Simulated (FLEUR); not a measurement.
# CrRh3: parallel and opposed starts, part 2 of 2

Aim: find out whether CrRh3 carries moments, and which collinear order costs least.

FLEUR MaX-R8.1; PBE; all-electron FLAPW, Dirac cores, scalar-relativistic bands.

So far, largest spin moment in the muffin-tin sphere (μB): step 2 (run 1 (ferro +)) 1.97; step 3 (run 2 (antiferro q=(0,0,1/2) +-)) 1.81; step 4 (run 3 (antiferro q=(1/2,1/2,1/2) +-)) 2.18; step 5 (start 4: antiferro q=(0,1/2,1/2) +-) 1.74.

### 6. Start 5: no spin polarisation

Without spin polarisation no moment can form, so the difference from the other runs is what forming moments gains.

The k list default-1 (kpts.xml, not shown) is a Γ-centred 8×8×8 mesh.

Contents of inp.xml:

```
<?xml version="1.0" encoding="UTF-8" standalone="no"?>
<fleurInput fleurInputVersion="0.39">
   <comment>
      CrRh3
   </comment>
   <calculationSetup>
      <cutoffs Kmax="3.6" Gmax="10.8" GmaxXC="10.8" numbands="0"/>
      <scfLoop itmax="90" minDistance="0.00002" maxIterBroyd="15" imix="Anderson" alpha="0.05" precondParam="0.0" spinf="2.0" sdNocoIR="T"/>
      <coreElectrons ctail="T" frcor="F" kcrel="0" coretail_lmax="0"/>
      <xcFunctional name="pbe" relativisticCorrections="F"/>
      <magnetism jspins="1"/>
      <soc l_soc="F" theta="0.0" phi="0.0" spav="F"/>
      <expertModes spex="0" secvar="F"/>
      <geometryOptimization l_f="F" forcealpha="1.0" forcemix="BFGS" epsdisp="0.00001" epsforce="0.00001"/>
      <ldaU l_linMix="F" mixParam="0.05" spinf="1.0"/>
   </calculationSetup>
   <cell>
      <bzIntegration valenceElectrons="59.0" mode="hist" fermiSmearingEnergy="0.00183747">
         <kPointListSelection listName="default-1"/>
         <xi:include xmlns:xi="http://www.w3.org/2001/XInclude" href="kpts.xml"> </xi:include>
      </bzIntegration>
      <xi:include xmlns:xi="http://www.w3.org/2001/XInclude" href="sym.xml"> </xi:include>
      <bulkLattice scale="1.0">
         <bravaisMatrix>
            <row-1>    7.1631071504005668     0.0000000000000000     0.0000000000000000</row-1>
            <row-2>    0.0000000000000000     7.1631071504005668     0.0000000000000000</row-2>
            <row-3>    0.0000000000000000     0.0000000000000000     7.1631071504005668</row-3>
         </bravaisMatrix>
      </bulkLattice>
   </cell>
   <atomSpecies>
      <species name="Chromium (Cr)" element="Cr" atomicNumber="24">
         <mtSphere radius="2.47" gridPoints="817" logIncrement="0.015"/>
         <atomicCutoffs lmax="10" lnonsphr="8"/>
         <electronConfig flipSpins="F">
            <coreConfig>(1s1/2) (2s1/2) (2p1/2) (2p3/2)</coreConfig>
            <valenceConfig>(3s1/2) (3p1/2) (3p3/2) (4s1/2) (3d3/2) (3d5/2)</valenceConfig>
            <stateOccupation state="(4s1/2)" spinUp="0.500000" spinDown="0.500000"/>
            <stateOccupation state="(3d3/2)" spinUp="1.000000" spinDown="1.000000"/>
            <stateOccupation state="(3d5/2)" spinUp="1.500000" spinDown="1.500000"/>
         </electronConfig>
         <energyParameters s="4" p="4" d="3" f="4"/>
         <lo type="SCLO" l="0" n="3" eDeriv="0"/>
         <lo type="SCLO" l="1" n="3" eDeriv="0"/>
      </species>
      <species name="Rhodium (Rh)" element="Rh" atomicNumber="45">
         <mtSphere radius="2.47" gridPoints="817" logIncrement="0.016"/>
         <atomicCutoffs lmax="10" lnonsphr="8"/>
         <electronConfig flipSpins="F">
            <coreConfig>(1s1/2) (2s1/2) (2p1/2) (2p3/2) (3s1/2) (3p1/2) (3p3/2) (4s1/2) (3d3/2) (3d5/2)</coreConfig>
            <valenceConfig>(4p1/2) (4p3/2) (5s1/2) (4d3/2) (4d5/2)</valenceConfig>
            <stateOccupation state="(5s1/2)" spinUp="0.500000" spinDown="0.500000"/>
            <stateOccupation state="(4d3/2)" spinUp="1.600000" spinDown="1.600000"/>
            <stateOccupation state="(4d5/2)" spinUp="2.400000" spinDown="2.400000"/>
         </electronConfig>
         <energyParameters s="5" p="5" d="4" f="4"/>
         <lo type="SCLO" l="1" n="4" eDeriv="0"/>
      </species>
   </atomSpecies>
   <atomGroups>
      <atomGroup species="Chromium (Cr)">
         <relPos label="                   1">.0000000000 .0000000000 .0000000000</relPos>
         <force calculate="T" relaxXYZ="TTT"/>
      </atomGroup>
      <atomGroup species="Rhodium (Rh)">
         <relPos label="                   2">.0000000000 1.000/2.000 1.000/2.000</relPos>
         <relPos label="                   3">1.000/2.000 1.000/2.000 .0000000000</relPos>
         <relPos label="                   4">1.000/2.000 .0000000000 1.000/2.000</relPos>
         <force calculate="T" relaxXYZ="TTT"/>
      </atomGroup>
   </atomGroups>
   <output dos="F" band="F" slice="F">
      <bandDOS minEnergy="-.5*Htr" maxEnergy="0.5*Htr" sigma="0.015" storeEVData="T"/>
      <plotting iplot="0" polar="F">
         <plot TwoD="T" vec1="  1.0  0.0  0.0" vec2="  0.0  1.0  0.0" vec3="  0.0  0.0  1.0" zero="  0.0  0.0  0.0" file="plot"/>
      </plotting>
      <moessbauerParams electricFieldGradient="F" isomerShift="F" coreHyperfine="F" valenceHyperfine="F"/>
   </output>
</fleurInput>
```

Contents of crystal.txt:

```
CrRh3
&input film=F cartesian=F /
3.79055306330  0.00000000000  0.00000000000
0.00000000000  3.79055306330  0.00000000000
0.00000000000  0.00000000000  3.79055306330
1.8897261246
1.0 1.0 1.0

4
24 0.00000000000  0.00000000000  0.00000000000
45 0.00000000000  0.50000000000  0.50000000000
45 0.50000000000  0.50000000000  0.00000000000
45 0.50000000000  0.00000000000  0.50000000000

&kpt div1=8 div2=8 div3=8 gamma=T /
```

Launch:

```
OMP_NUM_THREADS=1 inpgen -f crystal.txt > inpgen.log  # inp.xml is then edited as shown
OMP_NUM_THREADS=1 mpirun -n 4 fleur_MPI > fleur.log
```

Run time: 16 s. Hardware: 4 MPI ranks of Intel Xeon 6975P-C (Granite Rapids), shared host; peak memory 0.24 GiB; 63 s of CPU time.

Numbers from this step:

- free energy: -419237.8687 eV
- program's band gap on this mesh (in a metal only a level spacing): 0.001236 eV
- final state: non-magnetic (no spin polarisation)

It lies 212 meV a seeded atom over the first start.

### 7. Another try

A slip in the input shows what the program catches and what it lets pass.

Contents of inp.xml:

```
<?xml version="1.0" encoding="UTF-8" standalone="no"?>
<fleurInput fleurInputVersion="0.39">
   <comment>
      CrRh3
   </comment>
   <calculationSetup>
      <cutoffs Kmax="3.6" Gmax="10.8" GmaxXC="10.8" numbands="0"/>
      <scfLoop itmax="75" minDistance="0.00002" maxIterBroyd="15" imix="Anderson" alpha="0.05" precondParam="0.0" spinf="2.0" sdNocoIR="T"/>
      <coreElectrons ctail="T" frcor="F" kcrel="0" coretail_lmax="0"/>
      <xcFunctional name="pbe" relativisticCorrections="F"/>
      <magnetism jspins="1" l_noco="T"/>
      <soc l_soc="F" theta="0.0" phi="0.0" spav="F"/>
      <expertModes spex="0" secvar="F"/>
      <geometryOptimization l_f="F" forcealpha="1.0" forcemix="BFGS" epsdisp="0.00001" epsforce="0.00001"/>
      <ldaU l_linMix="F" mixParam="0.05" spinf="1.0"/>
   </calculationSetup>
   <cell>
      <bzIntegration valenceElectrons="59.0" mode="hist" fermiSmearingEnergy="0.00183747">
         <kPointListSelection listName="default-1"/>
         <xi:include xmlns:xi="http://www.w3.org/2001/XInclude" href="kpts.xml"> </xi:include>
      </bzIntegration>
      <xi:include xmlns:xi="http://www.w3.org/2001/XInclude" href="sym.xml"> </xi:include>
      <bulkLattice scale="1.0">
         <bravaisMatrix>
            <row-1>    7.1631071504005668     0.0000000000000000     0.0000000000000000</row-1>
            <row-2>    0.0000000000000000     7.1631071504005668     0.0000000000000000</row-2>
            <row-3>    0.0000000000000000     0.0000000000000000     7.1631071504005668</row-3>
         </bravaisMatrix>
      </bulkLattice>
   </cell>
   <atomSpecies>
      <species name="Chromium (2.500" element="Cr" atomicNumber="24">
         <mtSphere radius="2.47" gridPoints="817" logIncrement="0.015"/>
         <atomicCutoffs lmax="10" lnonsphr="8"/>
         <electronConfig flipSpins="F">
            <coreConfig>(1s1/2) (2s1/2) (2p1/2) (2p3/2)</coreConfig>
            <valenceConfig>(3s1/2) (3p1/2) (3p3/2) (4s1/2) (3d3/2) (3d5/2)</valenceConfig>
            <stateOccupation state="(4s1/2)" spinUp="0.5" spinDown="0.5"/>
            <stateOccupation state="(3d3/2)" spinUp="1.0" spinDown="1.0"/>
            <stateOccupation state="(3d5/2)" spinUp="2.75" spinDown="0.25"/>
         </electronConfig>
         <energyParameters s="4" p="4" d="3" f="4"/>
         <lo type="SCLO" l="0" n="3" eDeriv="0"/>
         <lo type="SCLO" l="1" n="3" eDeriv="0"/>
      </species>
      <species name="Rhodium (Rh)" element="Rh" atomicNumber="45">
         <mtSphere radius="2.47" gridPoints="817" logIncrement="0.016"/>
         <atomicCutoffs lmax="10" lnonsphr="8"/>
         <electronConfig flipSpins="F">
            <coreConfig>(1s1/2) (2s1/2) (2p1/2) (2p3/2) (3s1/2) (3p1/2) (3p3/2) (4s1/2) (3d3/2) (3d5/2)</coreConfig>
            <valenceConfig>(4p1/2) (4p3/2) (5s1/2) (4d3/2) (4d5/2)</valenceConfig>
            <stateOccupation state="(5s1/2)" spinUp="0.500000" spinDown="0.500000"/>
            <stateOccupation state="(4d3/2)" spinUp="1.600000" spinDown="1.600000"/>
            <stateOccupation state="(4d5/2)" spinUp="2.400000" spinDown="2.400000"/>
         </electronConfig>
         <energyParameters s="5" p="5" d="4" f="4"/>
         <lo type="SCLO" l="1" n="4" eDeriv="0"/>
      </species>
   </atomSpecies>
   <atomGroups>
      <atomGroup species="Chromium (2.500">
         <relPos label="                   1">.0000000000 .0000000000 .0000000000</relPos>
         <force calculate="T" relaxXYZ="TTT"/>
      </atomGroup>
      <atomGroup species="Rhodium (Rh)">
         <relPos label="                   2">.0000000000 1.000/2.000 1.000/2.000</relPos>
         <relPos label="                   3">1.000/2.000 1.000/2.000 .0000000000</relPos>
         <relPos label="                   4">1.000/2.000 .0000000000 1.000/2.000</relPos>
         <force calculate="T" relaxXYZ="TTT"/>
      </atomGroup>
   </atomGroups>
   <output dos="F" band="F" slice="F">
      <bandDOS minEnergy="-.5*Htr" maxEnergy="0.5*Htr" sigma="0.015" storeEVData="T"/>
      <plotting iplot="0" polar="F">
         <plot TwoD="T" vec1="  1.0  0.0  0.0" vec2="  0.0  1.0  0.0" vec3="  0.0  0.0  1.0" zero="  0.0  0.0  0.0" file="plot"/>
      </plotting>
      <moessbauerParams electricFieldGradient="F" isomerShift="F" coreHyperfine="F" valenceHyperfine="F"/>
   </output>
</fleurInput>
```

Contents of crystal.txt:

```
CrRh3
&input film=F cartesian=F /
3.79055306330  0.00000000000  0.00000000000
0.00000000000  3.79055306330  0.00000000000
0.00000000000  0.00000000000  3.79055306330
1.8897261246
1.0 1.0 1.0

4
24 0.00000000000  0.00000000000  0.00000000000 : 2.500
45 0.00000000000  0.50000000000  0.50000000000
45 0.50000000000  0.50000000000  0.00000000000
45 0.50000000000  0.00000000000  0.50000000000

&kpt div1=8 div2=8 div3=8 gamma=T /
```

Wall time 2.6 s (4 MPI ranks); peak memory 0.15 GiB.

The run ended with an error.

The program's message: “l_noco=T requires jspins=2”

The fault in the input: non-collinear spins with one spin channel.

Non-collinear spins need jspins = 2.

### 8. Ranking

Free energies are divided by the number of seeded atoms, so that cells of unlike size compare. Wavevectors q in the names are fractions of the primitive cell's reciprocal vectors.

Orders:

| start | final state | typed order kept | energy over the lowest (meV a seeded atom) | largest sphere moment (μB) | net moment (μB a primitive cell) | mesh matched | CPU time (s) |
| --- | --- | --- | --- | --- | --- | --- | --- |
| ferro + | ferromagnetic, with opposed induced moments | yes | 0 | 1.97 | 1.324 | yes | 127.7 |
| antiferro q=(0,0,1/2) +- | antiferromagnetic | yes | 80.9 | 1.808 | 0 | yes | 839.7 |
| antiferro q=(1/2,1/2,1/2) +- | antiferromagnetic | yes | 4.79 | 2.184 | 0 | yes | 641 |
| antiferro q=(0,1/2,1/2) +- | antiferromagnetic | yes | 125.5 | 1.736 | 0 | yes | 1209 |
| no spin polarisation | non-magnetic | - | 211.6 | 0 | 0 | yes | 63.26 |

### 9. Spin–orbit coupling, moments along [001]

Spin–orbit coupling ties the spins to the lattice and lets orbital moments form.

A new self-consistent run of the start ferro +, with the moments along z.

Contents of inp.xml:

```
<?xml version="1.0" encoding="UTF-8" standalone="no"?>
<fleurInput fleurInputVersion="0.39">
   <comment>
      CrRh3
   </comment>
   <calculationSetup>
      <cutoffs Kmax="3.6" Gmax="10.8" GmaxXC="10.8" numbands="139"/>
      <scfLoop itmax="90" minDistance="0.00002" maxIterBroyd="15" imix="Anderson" alpha="0.05" precondParam="0.0" spinf="2.0" sdNocoIR="T"/>
      <coreElectrons ctail="T" frcor="F" kcrel="0" coretail_lmax="0"/>
      <xcFunctional name="pbe" relativisticCorrections="F"/>
      <magnetism jspins="2"/>
      <soc l_soc="T" theta="0.0" phi="0.0" spav="F"/>
      <expertModes spex="0" secvar="F"/>
      <geometryOptimization l_f="F" forcealpha="1.0" forcemix="BFGS" epsdisp="0.00001" epsforce="0.00001"/>
      <ldaU l_linMix="F" mixParam="0.05" spinf="1.0"/>
   </calculationSetup>
   <cell>
      <bzIntegration valenceElectrons="59.0" mode="hist" fermiSmearingEnergy="0.00183747">
         <kPointListSelection listName="default-1"/>
         <xi:include xmlns:xi="http://www.w3.org/2001/XInclude" href="kpts.xml"> </xi:include>
      </bzIntegration>
      <xi:include xmlns:xi="http://www.w3.org/2001/XInclude" href="sym.xml"> </xi:include>
      <bulkLattice scale="1.0">
         <bravaisMatrix>
            <row-1>    7.1631071504005668     0.0000000000000000     0.0000000000000000</row-1>
            <row-2>    0.0000000000000000     7.1631071504005668     0.0000000000000000</row-2>
            <row-3>    0.0000000000000000     0.0000000000000000     7.1631071504005668</row-3>
         </bravaisMatrix>
      </bulkLattice>
   </cell>
   <atomSpecies>
      <species name="Chromium (2.500" element="Cr" atomicNumber="24">
         <mtSphere radius="2.47" gridPoints="817" logIncrement="0.015"/>
         <atomicCutoffs lmax="10" lnonsphr="8"/>
         <electronConfig flipSpins="F">
            <coreConfig>(1s1/2) (2s1/2) (2p1/2) (2p3/2)</coreConfig>
            <valenceConfig>(3s1/2) (3p1/2) (3p3/2) (4s1/2) (3d3/2) (3d5/2)</valenceConfig>
            <stateOccupation state="(4s1/2)" spinUp="0.5" spinDown="0.5"/>
            <stateOccupation state="(3d3/2)" spinUp="1.0" spinDown="1.0"/>
            <stateOccupation state="(3d5/2)" spinUp="2.75" spinDown="0.25"/>
         </electronConfig>
         <energyParameters s="4" p="4" d="3" f="4"/>
         <lo type="SCLO" l="0" n="3" eDeriv="0"/>
         <lo type="SCLO" l="1" n="3" eDeriv="0"/>
      </species>
      <species name="Rhodium (Rh)" element="Rh" atomicNumber="45">
         <mtSphere radius="2.47" gridPoints="817" logIncrement="0.016"/>
         <atomicCutoffs lmax="10" lnonsphr="8"/>
         <electronConfig flipSpins="F">
            <coreConfig>(1s1/2) (2s1/2) (2p1/2) (2p3/2) (3s1/2) (3p1/2) (3p3/2) (4s1/2) (3d3/2) (3d5/2)</coreConfig>
            <valenceConfig>(4p1/2) (4p3/2) (5s1/2) (4d3/2) (4d5/2)</valenceConfig>
            <stateOccupation state="(5s1/2)" spinUp="0.500000" spinDown="0.500000"/>
            <stateOccupation state="(4d3/2)" spinUp="1.600000" spinDown="1.600000"/>
            <stateOccupation state="(4d5/2)" spinUp="2.400000" spinDown="2.400000"/>
         </electronConfig>
         <energyParameters s="5" p="5" d="4" f="4"/>
         <lo type="SCLO" l="1" n="4" eDeriv="0"/>
      </species>
   </atomSpecies>
   <atomGroups>
      <atomGroup species="Chromium (2.500">
         <relPos label="                   1">.0000000000 .0000000000 .0000000000</relPos>
         <force calculate="T" relaxXYZ="TTT"/>
      </atomGroup>
      <atomGroup species="Rhodium (Rh)">
         <relPos label="                   2">.0000000000 1.000/2.000 1.000/2.000</relPos>
         <relPos label="                   4">1.000/2.000 .0000000000 1.000/2.000</relPos>
         <force calculate="T" relaxXYZ="TTT"/>
      </atomGroup>
      <atomGroup species="Rhodium (Rh)">
         <relPos label="                   3">1.000/2.000 1.000/2.000 .0000000000</relPos>
         <force calculate="T" relaxXYZ="TTT"/>
      </atomGroup>
   </atomGroups>
   <output dos="F" band="F" slice="F">
      <bandDOS minEnergy="-.5*Htr" maxEnergy="0.5*Htr" sigma="0.015" storeEVData="T"/>
      <plotting iplot="0" polar="F">
         <plot TwoD="T" vec1="  1.0  0.0  0.0" vec2="  0.0  1.0  0.0" vec3="  0.0  0.0  1.0" zero="  0.0  0.0  0.0" file="plot"/>
      </plotting>
      <moessbauerParams electricFieldGradient="F" isomerShift="F" coreHyperfine="F" valenceHyperfine="F"/>
   </output>
</fleurInput>
```

Contents of crystal.txt:

```
CrRh3
&input film=F cartesian=F /
3.79055306330  0.00000000000  0.00000000000
0.00000000000  3.79055306330  0.00000000000
0.00000000000  0.00000000000  3.79055306330
1.8897261246
1.0 1.0 1.0

4
24 0.00000000000  0.00000000000  0.00000000000 : 2.500
45 0.00000000000  0.50000000000  0.50000000000
45 0.50000000000  0.50000000000  0.00000000000
45 0.50000000000  0.00000000000  0.50000000000

&soc 0.0000000 0.0000000 /
&kpt div1=8 div2=8 div3=8 gamma=T /
```

Elapsed: 4.7 min, on 4 MPI ranks; peak memory 0.66 GiB.

Spin moment in the muffin-tin sphere by atom:

```
atom  spin moment in the muffin-tin sphere (μB)
 Cr1                                       1.97
 Rh2                                      -0.23
 Rh3                                      -0.23
 Rh4                                      -0.23
```

Numbers from this step:

```
free energy                                                       : -419238.4534 eV
program's band gap on this mesh (in a metal only a level spacing) : 0 eV
magnetization                                                     : 1.329 μB
final state                                                       : ferromagnetic, with opposed induced moments
orbital moment along the spin                                     : 0 μB
```

Orbital moment in the sphere, along the spin axis by atom:

```csv
atom,"orbital moment in the sphere, along the spin axis (μB)"
Cr1,-0.0040
Rh2,-0.0210
Rh3,-0.0242
Rh4,-0.0210
```

### 10. Results

* lowest state found: ferromagnetic (typed ferro +)
* largest site spin moment: 1.97 μB
* next finished state: antiferromagnetic, 4.79 meV a seeded atom higher
* energy gained by spin polarisation: 212 meV a seeded atom
* orbital moment on the atom of largest spin, along its spin (spin–orbit run): -0.00402 μB

The lowest state found is ferromagnetic, reached from the start ferro +, with moments up to 1.97 μB. The next finished state costs 4.8 meV a seeded atom. On the atom of largest spin the orbital moment is almost quenched; the largest on any atom is -0.024 μB. This is the lowest of 5 finished starts, no proof of the ground state.

[Logs and program files are shortened in this print: banners, set-up blocks, solver, clock and traceback lines can be left out without a mark of their own.]

[Logs are printed without paths, hosts, clocks, repeated set-up lines and the standing remarks that a program may print on its own settings, such as how far it seeks lower states.]

[Hosts, paths, dates, database ids (printed as entryN), source tags and the programs' standing remarks are cut or masked in the printed files.]

[Where a cell is said to come from a database of computed structures, the database is the Materials Project.]
